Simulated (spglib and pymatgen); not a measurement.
```cif
data_Bi8Ni12S8
_chemical_formula_sum 'Ni12 Bi8 S8'
_space_group_name_H-M_alt 'C2/m'
_space_group_IT_number 12
_space_group_name_Hall '-C 2y'
_cell_length_a 11.10337
_cell_length_b 8.04801
_cell_length_c 7.93532
_cell_angle_alpha 90.000
_cell_angle_beta 133.844
_cell_angle_gamma 90.000
loop_
_space_group_symop_operation_xyz
  'x, y, z'
  '-x, -y, -z'
  '-x, y, -z'
  'x, -y, z'
  'x+1/2, y+1/2, z'
  '-x+1/2, -y+1/2, -z'
  '-x+1/2, y+1/2, -z'
  'x+1/2, -y+1/2, z'
loop_
_atom_site_label
_atom_site_type_symbol
_atom_site_symmetry_multiplicity
_atom_site_Wyckoff_symbol
_atom_site_fract_x
_atom_site_fract_y
_atom_site_fract_z
_atom_site_occupancy
Ni1 Ni 4 i 0.02169 0.00000 0.29133 1
Ni2 Ni 4 e 0.25000 0.25000 0.00000 1
Ni3 Ni 4 g 0.00000 0.26801 0.00000 1
Bi1 Bi 4 i 0.24790 0.50000 0.24211 1
Bi2 Bi 4 i 0.22705 0.00000 0.22003 1
S1 S 8 j 0.01790 0.26887 0.28934 1
```

Problem. Which lines does a powder of this crystal give with Cu Kα radiation (λ = 1.54184 Å)?

Solution. Simulated powder pattern, Cu Kα, λ = 1.54184 Å (kinematic, ideal powder, no thermal factors, no anomalous dispersion; the 30 strongest lines at most, above 1 %, up to 2θ = 90°):

| 2θ (°) | d (Å) | I/Imax (%) | hkl |
|---|---|---|---|
| 15.48 | 5.723 | 35 | (001) |
| 15.61 | 5.677 | 19 | (110) |
| 22.09 | 4.024 | 55 | (020) |
| 22.20 | 4.004 | 51 | (200) |
| 22.42 | 3.966 | 53 | (-2 0 2) |
| 31.26 | 2.862 | 44 | (002) |
| 31.52 | 2.838 | 97 | (220) |
| 31.68 | 2.825 | 100 | (-2 2 2) |
| 32.25 | 2.776 | 47 | (-4 0 2) |
| 38.61 | 2.332 | 97 | (022) |
| 39.44 | 2.285 | 96 | (-4 2 2) |
| 45.06 | 2.012 | 49 | (040) |
| 45.30 | 2.002 | 43 | (400) |
| 45.76 | 1.983 | 45 | (-4 0 4) |
| 50.78 | 1.798 | 14 | (240) |
| 50.89 | 1.794 | 14 | (-2 4 2) |
| 51.37 | 1.779 | 13 | (-4 2 4) |
| 55.70 | 1.650 | 17 | (222) |
| 55.86 | 1.646 | 18 | (042) |
| 55.99 | 1.642 | 18 | (-2 2 4) |
| 56.49 | 1.629 | 20 | (-4 4 2) |
| 56.95 | 1.617 | 18 | (-6 2 2) |
| 57.25 | 1.609 | 19 | (-6 2 4) |
| 65.81 | 1.419 | 27 | (440) |
| 66.17 | 1.412 | 29 | (-4 4 4) |
| 67.49 | 1.388 | 14 | (-8 0 4) |
| 78.80 | 1.215 | 12 | (062) |
| 79.33 | 1.208 | 13 | (-4 6 2) |
| 80.87 | 1.189 | 12 | (-8 2 6) |
| 84.88 | 1.142 | 15 | (-8 4 4) |

Coordinates from mp-553994 of the Materials Project (computed, not measured). Worked out with spglib and pymatgen to 0.01 Å.
